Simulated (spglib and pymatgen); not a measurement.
## Nb4CoP structure problem

Nb4CoP: tetragonal, a = 6.1536 Å, b = 6.1536 Å, c = 5.0321 Å, α = 90.00°, β = 90.00°, γ = 90.00°.

**Question.** Give the spacings of the planes (-1 2 2) and (131) and the angle between them.

**Answer.** d(-1 2 2) = 1.857 Å, d(131) = 1.815 Å, angle between normals 44.7°; both lie in the zone [-4 3 -5].

**Question.** Compute d for (203) and (1 -2 1) and their interplanar angle.

**Answer.** d(203) = 1.473 Å, d(1 -2 1) = 2.414 Å, angle between normals 52.5°; both lie in the zone [6 1 -4].

**Question.** Give the spacings of the planes (231) and (-1 2 0) and the angle between them.

**Answer.** d(231) = 1.616 Å, d(-1 2 0) = 2.752 Å, angle between normals 62.0°; both lie in the zone [-2 -1 7].

Coordinates from mp-21447 of the Materials Project (computed, not measured). Worked out with spglib and pymatgen to 0.01 Å.
